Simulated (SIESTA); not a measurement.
SIESTA 5.4.2, DFT, PBE, numerical atomic orbitals DZP, PseudoDojo PBE standard norm-conserving (rewritten from UPF to PSML): SrHIO, supercell, atoms displaced (from the phase in space group 62, mp-643385) (H8O8Sr8I8), 32 atoms. Basis and mesh were picked for this test and aren't claimed converged.

```json
{
  "cell": "7.80, 8.59, 10.89 Å; 90, 90, 90°",
  "distance_to_the_nearest_atom": "0.91 to 3.11 Å",
  "task": "md",
  "k mesh": "2×2×2",
  "PAO.BasisSize": "DZP",
  "PAO.EnergyShift": "0.01 Ry",
  "MeshCutoff": "300 Ry",
  "ElectronicTemperature": "300 K",
  "MaxSCFIterations": "200",
  "SCF.Mixer.Method": "Pulay",
  "SCF.Mixer.History": "6",
  "SCF.DM.Tolerance": "0.0001",
  "Diag.ParallelOverK": "true",
  "MD.TypeOfRun": "Verlet",
  "MD.InitialTimeStep": "1",
  "MD.FinalTimeStep": "6",
  "MD.LengthTimeStep": "1 fs",
  "MD.InitialTemperature": "0 K",
  "SolutionMethod": "diagon (default)",
  "Diag.Algorithm": "Divide-and-Conquer (default)",
  "SCF.Mix": "Hamiltonian (default)",
  "SCF.H.Tolerance": "0.001 eV (default)",
  "SCF.Mixer.Variant": "stable (default)",
  "k-points": "8",
  "basis_orbitals": "320",
  "electrons": "192",
  "real_space_mesh": "90×90×120"
}
```

One run each.

All on 2 ranks. Base settings, kept where nothing else is said: SCF.Mixer.Weight = 0.25, DM.AllowReuse = true (default), DM.History.Depth = 1 (default). The settings tried:
- SCF.Mixer.Weight = 0.4
- DM.History.Depth = 3
- DM.AllowReuse = false
- DM.History.Depth = 4
- the base settings
- DM.History.Depth = 0
- DM.History.Depth = 2

Which settings need the fewest SCF iterations (all steps, the first included), which the most, and do any fail to converge?

Fewest SCF iterations (all steps, the first included), with those close behind: DM.History.Depth = 4 (39); DM.History.Depth = 3 (39); DM.History.Depth = 2 (40). Most among those that reach the base run's result: DM.AllowReuse = false (66). All converged.

```json
[
 {"setting": "DM.History.Depth = 4", "SCF iterations (all steps, the first included)": "39", "end": "converged"},
 {"setting": "DM.History.Depth = 3", "SCF iterations (all steps, the first included)": "39", "end": "converged"},
 {"setting": "DM.History.Depth = 2", "SCF iterations (all steps, the first included)": "40", "end": "converged"},
 {"setting": "SCF.Mixer.Weight = 0.4", "SCF iterations (all steps, the first included)": "45", "end": "converged"},
 {"setting": "the base settings", "SCF iterations (all steps, the first included)": "48", "end": "converged"},
 {"setting": "DM.History.Depth = 0", "SCF iterations (all steps, the first included)": "48", "end": "converged"},
 {"setting": "DM.AllowReuse = false", "SCF iterations (all steps, the first included)": "66", "end": "converged"}
]
```
